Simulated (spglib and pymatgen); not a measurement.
Space group Pnma (No. 62); a = 6.850 Å, b = 4.220 Å, c = 7.342 Å, α = β = γ = 90.00°

| atom | site | symmetry | x | y | z |
|---|---|---|---|---|---|
| Ho | 4c | .m. | 0.0017 | 0.7500 | 0.1902 |
| Si | 4c | .m. | 0.2961 | 0.2500 | 0.1048 |
| Rh | 4c | .m. | 0.1529 | 0.2500 | 0.4321 |

Question: Expand the sites to the full conventional cell.

Answer: 12 atoms, in fractional coordinates:

```csv
atom,x,y,z
Ho,0.0017,0.7500,0.1902
Ho,0.4983,0.2500,0.6902
Ho,0.5017,0.7500,0.3098
Ho,0.9983,0.2500,0.8098
Si,0.2039,0.7500,0.6048
Si,0.2961,0.2500,0.1048
Si,0.7039,0.7500,0.8952
Si,0.7961,0.2500,0.3952
Rh,0.1529,0.2500,0.4321
Rh,0.3471,0.7500,0.9321
Rh,0.6529,0.2500,0.0679
Rh,0.8471,0.7500,0.5679
```

The structure is the DFT-relaxed one (GGA, GGA+U or r2SCAN) of Materials Project entry mp-20675. By spglib and pymatgen, symprec 0.01 Å.
